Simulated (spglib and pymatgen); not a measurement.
Space group Fm-3m (No. 225); a = 11.0928 Å, b = 11.0928 Å, c = 11.0928 Å, α = 90.00°, β = 90.00°, γ = 90.00°

```tsv
atom	site	symmetry	x	y	z
Cs	8c	-43m	0.2500	0.2500	0.2500
Li	4a	m-3m	0.0000	0.0000	0.0000
In	4b	m-3m	0.5000	0.5000	0.5000
Br	24e	4m.m	0.0000	0.0000	0.2541
```

### Question
Treat the ions as point charges Cs +1, Li +1, In +3, Br -1: what are the Madelung potentials and the lattice sum per formula unit?

### Answer
Ewald energy -69.60 eV per Cs2LiInBr6 (-6715 kJ/mol). Potentials: Cs (8c) -6.99 V, Li (4a) -11.15 V, In (4b) -21.01 V, Br (24e) 8.51 V (zero of potential: the cell average). This is the point-charge term alone, without repulsion, polarisation or covalency.

Structure: Materials Project mp-989405, relaxed with DFT. (spglib and pymatgen; tolerance 0.01 Å.)
